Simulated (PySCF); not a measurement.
Gas-phase reaction: 2 InCl₃.NH₃ = 2 InHCl₂ + N₂ + 2 Cl + 2 H₂

Energies from PySCF, thermal terms from the rigid-rotor harmonic-oscillator model, ideal gas at 1 bar. † marks an energy on the PBE0/def2-TZVP geometry and frequencies. MP2 freezes the core. Open shells (unrestricted): Cl (multiplicity 2); the rest are closed-shell singlets. Spin-orbit splitting is ignored; it lowers the true energy and changes the entropy of Cl. B3LYP is the form with VWN-RPA correlation. In: scalar-relativistic def2 core potential, no spin-orbit coupling. Adducts (InCl₃.NH₃) have no counterpoise correction, and HF, PBE, BLYP, B3LYP and PBE0 lack dispersion. InCl₃.NH₃, InHCl₂: computed as isolated molecules; such fragments, hydroxides, amides, oligomers or adducts are transient or little studied in the gas. MP2 isn't extrapolated to the basis-set limit.

| level | ΔH°(298 K), kJ |
|---|---|
| B3LYP/def2-TZVP† | [?] |
| BLYP/def2-TZVP† | [?] |
| MP2/def2-SVP† | [?] |
| MP2/def2-TZVPP† | [?] |
| PBE/def2-TZVP† | 905 |
| PBE0/def2-QZVP† | 943 |
| PBE0/def2-SVP† | 972 |
| LDA/def2-TZVP† | 1119 |

Question: Some entries are withheld; supply them.

Answer: 
- B3LYP/def2-TZVP†, ΔH°(298 K), kJ: 845
- BLYP/def2-TZVP†, ΔH°(298 K), kJ: 790
- MP2/def2-SVP†, ΔH°(298 K), kJ: 909
- MP2/def2-TZVPP†, ΔH°(298 K), kJ: 945
